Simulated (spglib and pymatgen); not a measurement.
Space group R-3, hexagonal axes (No. 148); a = b = 12.760 Å, c = 15.652 Å, α = β = 90.00°, γ = 120.00°

```tsv
atom	site	symmetry	x	y	z
Sn	18f	1	0.0102	0.1714	0.3394
Sn	18f	1	0.2727	0.0616	0.0599
Ir	6c	3.	0.0000	0.0000	0.2459
Ir	18f	1	0.1668	0.3331	0.0883
Se	18f	1	0.1815	0.1641	0.1655
Se	18f	1	0.1180	0.3855	0.2330
```

Compute the powder pattern for Cu Kα radiation (λ = 1.54184 Å).

Simulated powder pattern, Cu Kα, λ = 1.54184 Å (kinematic, ideal powder, no thermal factors, no anomalous dispersion; the 30 strongest lines at most, above 1 %, up to 2θ = 90°):

| 2θ (°) | d (Å) | I/Imax (%) | hkl |
|---|---|---|---|
| 19.67 | 4.514 | 100 | (2 0 -2 2) |
| 24.15 | 3.685 | 7.7 | (3 -2 -1 2)+(1 2 -3 2) |
| 27.94 | 3.193 | 26 | (0 2 -2 4) |
| 27.97 | 3.190 | 27 | (2 2 -4 0) |
| 31.32 | 2.856 | 59 | (3 -1 -2 4)+(2 1 -3 4) |
| 31.34 | 2.854 | 61 | (3 1 -4 2)+(4 -1 -3 2) |
| 34.43 | 2.605 | 21 | (0 4 -4 2) |
| 37.24 | 2.415 | 10 | (2 -1 -1 6)+(1 1 -2 6) |
| 37.27 | 2.413 | 10 | (4 -3 -1 4)+(1 3 -4 4) |
| 37.29 | 2.412 | 19 | (2 3 -5 2)+(4 1 -5 0) |
| 39.95 | 2.257 | 14 | (4 0 -4 4) |
| 44.88 | 2.019 | 65 | (2 2 -4 6)+(4 -2 -2 6) |
| 44.92 | 2.018 | 66 | (6 -2 -4 2)+(4 2 -6 2) |
| 49.42 | 1.844 | 22 | (2 0 -2 8) |
| 49.47 | 1.842 | 44 | (6 -4 -2 4)+(2 4 -6 4) |
| 49.49 | 1.842 | 22 | (6 0 -6 0) |
| 51.59 | 1.772 | 7.9 | (1 2 -3 8)+(3 -2 -1 8) |
| 51.62 | 1.771 | 9.8 | (1 4 -5 6)+(4 1 -5 6) |
| 51.65 | 1.770 | 16 | (2 5 -7 0)+(7 -4 -3 2) |
| 59.76 | 1.547 | 8.4 | (8 -3 -5 2)+(5 3 -8 2) |
| 65.36 | 1.428 | 12 | (6 -2 -4 8)+(4 2 -6 8) |
| 65.40 | 1.427 | 13 | (6 2 -8 4)+(8 -2 -6 4) |
| 68.96 | 1.362 | 6.9 | (4 0 -4 10) |
| 69.02 | 1.361 | 14 | (8 -4 -4 6)+(4 4 -8 6) |
| 69.04 | 1.360 | 7.5 | (8 0 -8 2) |
| 72.58 | 1.303 | 12 | (0 8 -8 4) |
| 75.98 | 1.252 | 10.0 | (2 4 -6 10)+(6 -4 -2 10) |
| 76.06 | 1.251 | 11 | (10 -4 -6 2)+(6 4 -10 2) |
| 89.50 | 1.095 | 6.9 | (8 -2 -6 10)+(6 2 -8 10) |
| 89.56 | 1.094 | 16 | (2 8 -10 6)+(10 -8 -2 6) |

The structure is the DFT-relaxed one (GGA, GGA+U or r2SCAN) of Materials Project entry mp-1194504. Worked out with spglib and pymatgen to 0.01 Å.
